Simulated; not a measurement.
**How fast states decay through Na3S4N**

Wanted: the relaxed cell of Na3S4N, its band edges and its decay constants. It is built by putting N for P, S for Se in the Na3PSe4 structure of space group I-43m, with the volume rescaled by atomic radii. The parent structure comes from the Materials Project.

Program: an electronic-structure code. Level of theory: PBEsol DFT, plane waves, PAW files, in the first sound run; inputs show where later runs differ. Results are calculated unless marked as measured.

This is a report of a sequence of runs, with most program output left out.

The structure was built from a prototype and need not be the compound's stable phase.

**1. The structure**

Symmetry: I-43m, No. 217, cubic system. Conventional cell: a = 6.929 Å, b = 6.929 Å, c = 6.929 Å, α = 90.00°, β = 90.00°, γ = 90.00°. Na has 8 S at 2.83 to 3.40 Å nearest. Nearest to N lie 4 S at 2.12 Å. Nearest to S lie 1 N at 2.12 Å and 6 Na at 2.83 to 3.40 Å. It derives from Na3PSe4. N for P, S for Se in the Na3PSe4 structure of space group I-43m. Farther neighbours and most contacts between anions are not listed.

As a file:

```cif
data_structure
_symmetry_space_group_name_H-M 'P 1'
_symmetry_Int_Tables_number 1
_cell_length_a 6.0005
_cell_length_b 6.0005
_cell_length_c 6.0005
_cell_angle_alpha 109.471
_cell_angle_beta 109.471
_cell_angle_gamma 109.471
_cell_volume 166.32
loop_
_atom_site_label
_atom_site_type_symbol
_atom_site_fract_x
_atom_site_fract_y
_atom_site_fract_z
_atom_site_occupancy
Na1 Na 0.00000 0.50000 0.50000 1
Na2 Na 0.50000 0.00000 0.50000 1
Na3 Na 0.50000 0.50000 0.00000 1
N4 N 0.00000 0.00000 0.00000 1
S5 S 0.35282 0.00000 0.00000 1
S6 S 0.00000 0.35282 0.00000 1
S7 S 0.00000 0.00000 0.35282 1
S8 S 0.64718 0.64718 0.64718 1
```

**2. Cell and atoms at rest**

The substituted atoms don't fit the parent's cell, so cell and atoms relax together. A small smearing keeps the run stable in case the gap closes on the way.

input.yaml reads:

```yaml
crystal:
  lattice:
    - [-3.4643854627, 3.4643854627, 3.4643854627]
    - [3.4643854627, -3.4643854627, 3.4643854627]
    - [3.4643854627, 3.4643854627, -3.4643854627]
  atoms:
    - { symbol: Na, position: [0.0, 0.5, 0.5] }
    - { symbol: Na, position: [0.5, 0.0, 0.5] }
    - { symbol: Na, position: [0.5, 0.5, 0.0] }
    - { symbol: "N", position: [0.0, 0.0, 0.0] }
    - { symbol: S, position: [0.35281839, 0.0, 0.0] }
    - { symbol: S, position: [0.0, 0.35281839, 0.0] }
    - { symbol: S, position: [0.0, 0.0, 0.35281839] }
    - { symbol: S, position: [0.64718161, 0.64718161, 0.64718161] }
kpoints:
  mp_grid: { grid: [4, 4, 4] }
scf:
  occupations: { method: gaussian, width: 0.03 }
hamiltonian:
  xc: pbesol
output:
  forces: true
  stress: true
relax:
  f_tol: 0.02
  max_steps: 60
  cell: {}
```

Started as:

```sh
> dft run input.yaml --threads 2 --pin off --max-ram 4096MiB --backend cpu --events-out ev --progress --plain --runs-dir out
```

Elapsed: 10 s, on 2 threads of Arm Neoverse V2, shared host; peak memory 0.39 GiB.

Relaxation path:

```csv
step,energy less that of the first step (eV),largest force component (eV/Å),pressure (GPa),volume (Å³)
1,0.0000,1.2513,-7.58,166.32
2,-1.3192,0.8600,-3.88,155.26
3,-1.4112,1.1220,5.12,151.50
4,-1.7166,0.0950,-0.13,153.59
5,-1.7203,0.0015,0.15,154.22
6,-1.7204,0.0004,0.04,154.77
7*,-1.7169,0.0005,0.02,154.77
```

Relaxation steps marked * repeat the geometry before them on a plane-wave basis chosen anew for their cell, so energy and pressure can jump there.

Forces are held to the 24 operations that the run works with; a distortion that breaks them can't arise in this run.

```csv
"conventional cell, symmetrised",before,after,change
a (Å),6.929,6.765,-2.4 %
b (Å),6.929,6.765,-2.4 %
c (Å),6.929,6.765,-2.4 %
volume (Å³/atom),20.79,19.35,-6.9 %
```

The atoms that moved most (Å, as changes of fractional coordinates times the final cell):

```csv
atom,dx,dy,dz,length
S8,0.134,0.134,0.134,0.233
S5,0.134,-0.134,-0.134,0.233
S7,-0.134,-0.134,0.134,0.233
S6,-0.134,0.134,-0.134,0.233
```

This step gave:

| Quantity | Value |
| --- | --- |
| free energy | -8348.0893 eV |
| Fermi energy | 4.597 eV |
| pressure | 0.01664 GPa |

The largest force component on a free atom ends at 4.7e-4 eV/Å.

**3. The bulk crystal and its band edges**

The energy window and the wavevectors of the next steps follow from the band edges, so these are searched first, off the mesh as well.

input.yaml reads:

```yaml
crystal:
  lattice:
    - [-3.3822511755, 3.3822511755, 3.3822511755]
    - [3.3822511755, -3.3822511755, 3.3822511755]
    - [3.3822511755, 3.3822511755, -3.3822511755]
  atoms:
    - { symbol: Na, position: [0.0, 0.5, 0.5] }
    - { symbol: Na, position: [0.5, 0.0, 0.5] }
    - { symbol: Na, position: [0.5, 0.5, 0.0] }
    - { symbol: "N", position: [0.0, 0.0, 0.0] }
    - { symbol: S, position: [0.3131210937, 0.0, 0.0] }
    - { symbol: S, position: [0.0, 0.3131210937, 0.0] }
    - { symbol: S, position: [0.0, 0.0, 0.3131210937] }
    - { symbol: S, position: [0.6868789063, 0.6868789063, 0.6868789063] }
kpoints:
  mp_grid: { grid: [6, 6, 6] }
  band_path: { path: [VBM, CBM], npoints: 30 }
scf:
  occupations: { method: fixed }
hamiltonian:
  xc: pbesol
output:
  eigenvalues: true
  write_potential: true
  write_density: true
  volumetric_format: npy
```

It took 11 s on 2 threads; peak memory 0.36 GiB.

This step gave:

- free energy: -8348.0895 eV
- Fermi energy: 4.451 eV
- gap on the k-mesh: 0.2866 eV
- gap on path: 0.2866 eV, by band count; negative where bands overlap
- direct gap on path: 0.2866 eV
- edge places on path: 0, 0 1/A along the path

Levels at VBM (eV): -6.12, -6.12, -6.12, -3.59, -3.59, -2.17, -2.17, -2.17, 0.00, 0.00, 0.00, 0.29, 3.37, 3.37, 3.37, 5.50, 5.50, 6.63, 6.63.

The searched edges give 0.287 eV, as on the mesh.

**4. Complex bands**

This step: PBEsol DFT, plane waves, PAW files; complex bands by layer matching along the plane's normal.

The same crystal is laid in a cell whose first two vectors span the (110) plane (indices of the standard conventional cell, whose axes can be ordered otherwise than in the bulk input). At fixed energy and wavevector in the plane the solver finds all kz, real and complex. A few wavevectors are listed, (0, 0) and (-0.5, -0.5) in units of the plane's reciprocal vectors; the slowest state needn't be among them.

input.yaml reads:

```yaml
crystal:
  lattice:
    - [5.85823088, 0.0, 0.0]
    - [-1.952743627, 5.523193041, 0.0]
    - [1.952743627, 2.761596521, 4.783225484]
  atoms:
    - { symbol: Na, position: [0.5, 0.0, 0.5] }
    - { symbol: Na, position: [0.0, 0.5, 0.5] }
    - { symbol: Na, position: [0.5, 0.5, 0.0] }
    - { symbol: "N", position: [0.0, 0.0, 0.0] }
    - { symbol: S, position: [0.3131210937, 0.0, 0.0] }
    - { symbol: S, position: [0.0, 0.3131210937, 0.0] }
    - { symbol: S, position: [0.6868789063, 0.6868789063, 0.3131210937] }
    - { symbol: S, position: [0.0, 0.0, 0.6868789063] }
kpoints:
  mp_grid: { grid: [6, 6, 6] }
scf:
  occupations: { method: fixed }
hamiltonian:
  xc: pbesol
output:
  eigenvalues: true
  transmission:
    leads: [[0, 0]]
    kpoints: [[0.0, 0.0], [-0.5, -0.5]]
    e_range: [-1.0, 1.29]
    de: 0.06
```

Elapsed: 39 s, on 2 threads; peak memory 0.85 GiB; 76 s of CPU time.

Numbers from this step:

```
level to which the leads are filled                       : 0.1433 eV from the Fermi level
decay constant at the filling level, zone centre          : 0.2515 Å⁻¹
decay constant at the filling level, slowest listed point : 0.1565 Å⁻¹
```

K parallel (0, 0); values up to 1.5 1/Å, a degenerate pair printed once or twice; energies at which all values exceed this have no row. Table of Im kz of the slowest decaying states by energy, zero at the highest filled level on the SCF mesh:

```csv
energy (eV),decay 1 (Å⁻¹),decay 2 (Å⁻¹),decay 3 (Å⁻¹),decay 4 (Å⁻¹)
-1.000,0.0173,0.156,0.470,0.505
-0.880,0.179,0.185,0.516,0.616
-0.760,0.197,0.252,0.555,0.624
-0.640,0.122,0.211,0.300,0.589
-0.520,0.217,0.222,0.339,0.619
-0.400,0.232,0.275,0.373,0.633
-0.340,0.110,0.235,0.297,0.389
-0.220,0.200,0.242,0.332,0.419
-0.100,0.246,0.260,0.359,0.449
0.020,0.250,0.310,0.380,0.477
0.140,0.252,0.357,0.397,0.506
0.260,0.252,0.408,0.411,0.534
0.380,0.251,0.422,0.521,0.562
0.500,0.249,0.432,0.471,0.578
0.620,0.245,0.440,0.454,0.556
0.680,0.243,0.443,0.448,0.545
0.800,0.237,0.438,0.449,0.521
0.920,0.229,0.433,0.454,0.485
1.040,0.218,0.410,0.446,0.458
1.160,0.205,0.315,0.461,0.464
1.280,0.188,0.225,0.463,0.471
```

K parallel (-0.5, -0.5); values up to 1.5 1/Å, a degenerate pair printed once or twice; energies at which all values exceed this have no row. The Im kz of the slowest decaying states by energy, zero at the highest filled level on the SCF mesh:

```csv
energy (eV),decay 1 (Å⁻¹),decay 2 (Å⁻¹),decay 3 (Å⁻¹),decay 4 (Å⁻¹)
-1.000,0.213,0.288,0.456,0.686
-0.880,0.255,0.275,0.433,0.683
-0.820,0.233,0.296,0.421,0.680
-0.700,0.0547,0.251,0.332,0.398
-0.640,0.238,0.348,0.386,0.666
-0.520,0.189,0.362,0.377,0.651
-0.460,0.144,0.349,0.391,0.643
-0.340,0.321,0.418,0.624,0.931
-0.280,0.307,0.433,0.612,0.929
-0.160,0.274,0.466,0.582,0.924
-0.100,0.257,0.490,0.559,0.922
0.020,0.0607,0.0685,0.105,0.215
0.080,0.120,0.135,0.190,0.207
0.200,0.124,0.188,0.208,0.320
0.260,0.0693,0.212,0.234,0.362
0.380,0.253,0.276,0.430,0.518
0.440,0.271,0.293,0.459,0.516
0.560,0.301,0.323,0.511,0.512
0.620,0.315,0.336,0.510,0.535
0.740,0.339,0.359,0.504,0.577
0.800,0.350,0.369,0.502,0.597
0.920,0.371,0.387,0.496,0.632
0.980,0.380,0.395,0.492,0.648
1.100,0.397,0.410,0.485,0.676
1.160,0.405,0.416,0.482,0.688
1.280,0.420,0.427,0.474,0.709
```

K parallel (-0.5, -0.5). Table of Re kz of states that move upwards by energy, zero at the highest filled level on the SCF mesh:

```csv
energy (eV),channel 1 (Å⁻¹),channel 2 (Å⁻¹),channel 3 (Å⁻¹)
-1.000,-0.640,-,-
-0.940,-0.536,-,-
-0.880,-0.494,-,-
-0.820,-0.462,-,-
-0.760,-0.434,-,-
-0.700,-0.408,-,-
-0.640,-0.533,-0.384,-
-0.580,-0.473,-0.360,-
-0.520,-0.428,-0.337,-
-0.460,-0.388,-0.313,-
-0.400,-0.351,-0.289,-
-0.340,-0.520,-0.315,-0.264
-0.280,-0.446,-0.280,-0.237
-0.220,-0.380,-0.243,-0.208
-0.160,-0.315,-0.203,-0.176
-0.100,-0.244,-0.158,-0.138
-0.040,-0.151,-0.0983,-0.0864
0.020,-,-,-
0.080,-,-,-
0.200,-,-,-
0.260,-,-,-
0.320,0.0785,-,-
0.380,0.132,-,-
0.440,0.170,-,-
0.500,0.203,-,-
0.560,0.231,-,-
0.620,0.257,-,-
0.680,0.282,-,-
0.740,0.306,-,-
0.800,0.329,-,-
0.860,0.351,-,-
0.920,0.373,-,-
0.980,0.396,-,-
1.040,0.418,-,-
1.100,0.442,-,-
1.160,0.466,-,-
1.220,0.492,-,-
1.280,0.521,-,-
```

At the listed wavevectors the last open channel is at -0.04 eV and the next at +0.32 eV on the grid. At +0.14 eV, the grid energy nearest the filling level (the middle of the gap on the SCF mesh), the slowest state at the listed wavevectors decays with κ = 0.157 Å⁻¹, its amplitude falling by e over 6.4 Å. Through 1 nm of this crystal that state's transmission falls by exp(−2 × 0.157 Å⁻¹ × 10 Å) = 0.044.

**5. Band edges at another level**

This step: PBEsol DFT, plane waves, JTH PAW files.

The edges again with JTH files, at the same atoms.

input.yaml reads:

```yaml
crystal:
  lattice:
    - [-3.3822511755, 3.3822511755, 3.3822511755]
    - [3.3822511755, -3.3822511755, 3.3822511755]
    - [3.3822511755, 3.3822511755, -3.3822511755]
  atoms:
    - { symbol: Na, position: [0.0, 0.5, 0.5] }
    - { symbol: Na, position: [0.5, 0.0, 0.5] }
    - { symbol: Na, position: [0.5, 0.5, 0.0] }
    - { symbol: "N", position: [0.0, 0.0, 0.0] }
    - { symbol: S, position: [0.3131210937, 0.0, 0.0] }
    - { symbol: S, position: [0.0, 0.3131210937, 0.0] }
    - { symbol: S, position: [0.0, 0.0, 0.3131210937] }
    - { symbol: S, position: [0.6868789063, 0.6868789063, 0.6868789063] }
kpoints:
  mp_grid: { grid: [6, 6, 6] }
  band_path: { path: [VBM, CBM], npoints: 30 }
scf:
  occupations: { method: fixed }
hamiltonian:
  xc: pbesol
  pseudopotentials: { kind: paw, source: jth }
output:
  eigenvalues: true
```

The job ended after 0.02 s (2 threads; peak memory 0.036 GiB).

The run ended with an error.

The program's message: “Error: inconsistent input (hamiltonian.pseudopotentials.source, hamiltonian.xc, hamiltonian.pseudopotentials.xc_functional): this build's library has no table of `source: jth` for `kind: paw` and the …”

**6. What came out**

```
band gap                                         : 0.287 eV
least decay constant at mid-gap, normal to (110) : 0.157 Å⁻¹
```

**Reading.** With PBEsol, the slowest decay at the wavevectors tried is κ = 0.157 Å⁻¹, normal to (110). Through such a film the transmission near mid-gap falls as exp(−2κd), a factor of ten every 7.4 Å. A free electron under a barrier of half the gap would need a mass of 0.65 mₑ to decay at this rate. The slowest decay isn't at the zone centre. The compound is made up by substitution; its stability against other phases and against distortions of the cell's symmetry was not tested. A semilocal functional narrows gaps, so real decay constants are likely larger.

[Logs are printed without paths, hosts, clocks, repeated set-up lines and the standing remarks that a program may print on its own settings, such as how far it seeks lower states.]

[Hosts, paths, dates, database ids (printed as entryN), source tags and the programs' standing remarks are cut or masked in the printed files.]

[New means built here by substitution; the compound itself may be known and measured.]
